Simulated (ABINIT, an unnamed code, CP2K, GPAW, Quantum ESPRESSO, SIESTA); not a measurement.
MgPd3 (Pm-3m, 4 atoms in the cell) computed with different codes at matched settings

Self-consistent single point.

```xyz
4
Lattice="3.9648 0.0000 0.0000 0.0000 3.9648 0.0000 0.0000 0.0000 3.9648" Properties=species:S:1:pos:R:3 pbc="T T T"
Mg     0.0000     0.0000     0.0000
Pd     0.0000     1.9824     1.9824
Pd     1.9824     0.0000     1.9824
Pd     1.9824     1.9824     0.0000
```

All programs got the same cell, k-point mesh and kind of occupations (in the unnamed code's words: kpoints.mp_grid.grid = 7 7 7; scf.occupations.method = fermi_dirac; scf.occupations.width = 0.0073 Ry); potentials, basis and cutoffs are each program's usual ones.

```json
[
 {"code": "SIESTA", "model": "GGA PBEsol, numerical atomic orbitals TZP, PseudoDojo PBEsol standard norm-conserving potentials (rewritten from UPF to PSML)", "pressure (GPa)": "-6.08", "k-points": "172", "cutoff": "grid 350 Ry"},
 {"code": "GPAW", "model": "PBEsol, GPAW PAW datasets PBEsol (made by gpaw-setup)", "pressure (GPa)": "-5.66", "k-points": "20", "cutoff": "800 eV"},
 {"code": "unnamed code", "model": "PBEsol, default PAW files made with PBE", "pressure (GPa)": "-6.00", "k-points": "20", "cutoff": "30.9 Ry"},
 {"code": "Quantum ESPRESSO", "model": "PBEsol, GBRV 1.5 ultrasoft (PBESOL) pseudopotentials", "pressure (GPa)": "-5.71", "k-points": "20", "cutoff": "40 Ry"},
 {"code": "CP2K", "model": "PBEsol, GPW, DZVP-MOLOPT-SR-GTH basis, GTH-PBE potentials (GTH_POTENTIALS)", "pressure (GPa)": "-3.65", "k-points": "172", "cutoff": "grid 1000 Ry"},
 {"code": "ABINIT", "model": "PBEsol, PAW (JTH v2.0 PBE PAW, files made for PBE)", "pressure (GPa)": "-6.01", "k-points": "20", "cutoff": "24 Ha"}
]
```

The spread over the programs that give each value: pressure within 2.43 GPa.

The starting cell comes from a database of computed structures (which also holds hypothetical and non-ambient phases and stackings), without a prior relaxation at this level. Its lattice was rescaled by a random factor within 2.5 % of one. On the unnamed code's run: Spin polarisation is off. In the base run, with a pressure of about -6 GPa the cell is away from its equilibrium volume at this level.

Problem. Why do the programs differ, and what cannot be compared?

Solution. Differences of this kind can come from the potentials, where these differ, and from what each basis and cutoff leave unconverged. The valence holds different numbers of electrons (SIESTA 64, GPAW 58, the unnamed code 64, Quantum ESPRESSO 58, CP2K 64, ABINIT 64). The zero of total energies and Fermi levels follows the potentials and each program's conventions, so they are not compared here. SIESTA and CP2K use small atom-centred bases, whose incompleteness enters pressures, forces and empty levels differently from a plane-wave cutoff. The unnamed code's pressure is given at a fixed set of plane waves, as the other plane-wave codes print theirs; with its correction for the finite basis it is -5.97 GPa. The unnamed code's smearing width was typed in Ry to four decimals, so it matches the others to a few per cent. The programs reduce the same mesh by symmetry to different extents, which changes the work and not the result. In the pressure, CP2K (by 2.21) lies more than 1 GPa from the median of the plane-wave programs.

Left out of this page: Elk and FLEUR (not drawn, or without a comparable value).

Keys are those of the unnamed code.
